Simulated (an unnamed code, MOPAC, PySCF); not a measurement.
Dissociation curve of AsH, triplet.

Levels: PM6, unrestricted, heats of formation (MOPAC); ROCCSDT = CCSDT on ROHF/cc-pVTZ, cores with 3d frozen run with the unnamed code; AM1, unrestricted, heats of formation (MOPAC); UHF/6-31G* = PySCF 2.14.0 with unrestricted Hartree-Fock/6-31G*, spherical d; CASSCF(6,5)/cc-pVTZ (unnamed code).

Energies are in kcal/mol, each relative to the lowest point of its own curve between 1.25 and 1.89 Å, where full CI is lowest.

```csv
R / Å,PM6,ROCCSDT,AM1,UHF/6-31G*,"CASSCF(6,5)"
1.08,66.8,90.6,58.7,91.9,91.8
1.16,40.4,52.7,36.4,53.2,53.8
1.25,20.3,25.8,18.9,25.6,26.7
1.30,12.6,16.0,12.1,15.7,16.9
1.36,6.1,8.0,6.1,7.6,8.7
1.41,2.6,3.7,2.8,3.3,4.3
1.46,0.6,1.2,0.8,0.9,1.6
1.52,0.0,0.0,0.0,0.0,0.1
1.56,0.5,0.1,0.3,0.3,0.0
1.62,2.4,1.2,1.9,1.8,0.8
1.69,6.0,3.6,5.1,4.9,2.8
1.79,13.3,8.5,11.8,10.8,7.1
1.89,22.3,14.4,20.1,17.5,12.3
2.02,34.6,22.5,32.0,25.3,19.5
2.18,47.2,32.2,45.4,31.9,28.0
2.42,67.1,44.7,63.8,37.0,38.6
2.65,74.0,—,71.5,39.4,45.4
2.93,77.8,—,69.9,40.7,49.9
3.27,79.5,—,—,41.3,52.2
3.72,80.1,—,—,41.6,53.2
4.33,80.3,—,—,41.7,53.5
5.08,80.3,—,—,41.7,53.5
```

At the longest distance, 5.08 Å, PM6 lies highest above its minimum (80.3 kcal/mol) and UHF/6-31G* lowest (41.7 kcal/mol).

Dashes: no converged value, or the column stops at the first point that the program doubted or that broke a chosen test of continuity, which isn't proof of a fault.

The T1 diagnostic of CCSD on the restricted reference of ROCCSDT exceeds 0.045 at 2.42 to 2.93 Å. The unrestricted determinant behind UHF/6-31G* is spin-contaminated at 2.02 to 5.08 Å (<S²> up to 3.0, against 2.00 for a pure triplet).
